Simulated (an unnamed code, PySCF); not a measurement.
The pair A = AsH3 (SMILES [AsH3]) (first 4 atoms), B = C2H3F (SMILES C=CF); geometry from B3LYP-D3(BJ)/def2-TZVP.
(charge 0, multiplicity 1):
```xyz
10

As    -0.64157     0.41701    -0.16502
H      0.42129    -0.64723    -0.40117
H      0.40061     1.51613    -0.00872
H     -0.79685     0.68725    -1.65919
C     -0.67888     0.82750     3.79015
C      0.61464     0.59887     3.69685
F      1.16094    -0.00352     2.61862
H     -1.36333     0.54381     3.00307
H     -1.06602     1.31327     4.67354
H      1.36562     0.85282     4.43308
```

Correlated levels freeze the cores. Filled d and f shells under p-block atoms count as core. CBS(a, b) extrapolates the correlation energy as X⁻³ and adds the Hartree–Fock energy of set b. MP2 and its Hartree–Fock in aug-cc-pVTZ are density fitted.

The values were computed with the unnamed code (Gaussian orbitals); PySCF for the dispersion terms. Each number belongs to the level named beside it.

The monomers are drawn apart, rigid, along the line of their centres of mass. Counterpoise-corrected interaction energies (kcal/mol):

```
level                                                     R = 4.977 Å  R = 6.315 Å
--------------------------------------------------------  -----------  -----------
PBE/def2-TZVPPD                                               -0.2870      -0.0682
PBE-D3(BJ)/def2-TZVPPD                                        -0.5666      -0.1401
wB97M-V/def2-TZVPPD                                           -0.4728      -0.1316
MP2/CBS(aug-cc-pVDZ, aug-cc-pVTZ) + ΔCCSD(T)/aug-cc-pVDZ      -0.4959      -0.1389
```

**Question.** R is the distance of the centres of mass. Find the local exponent m of E ∝ R⁻ᵐ between the two points.

**Answer.** 
m = ln(E₁/E₂)/ln(R₂/R₁): PBE/def2-TZVPPD 6.0; PBE-D3(BJ)/def2-TZVPPD 5.9; wB97M-V/def2-TZVPPD 5.4; MP2/CBS(aug-cc-pVDZ, aug-cc-pVTZ) + ΔCCSD(T)/aug-cc-pVDZ 5.3. For scale, two fixed dipoles give m = 3, dipole and quadrupole 4, quadrupoles 5, and dispersion or dipole-induced dipole 6 at long range; at these distances several terms mix, and what is left of overlap and damping shifts m, so it need not match one of them.

The unnamed code is a quantum-chemistry and plane-wave program.
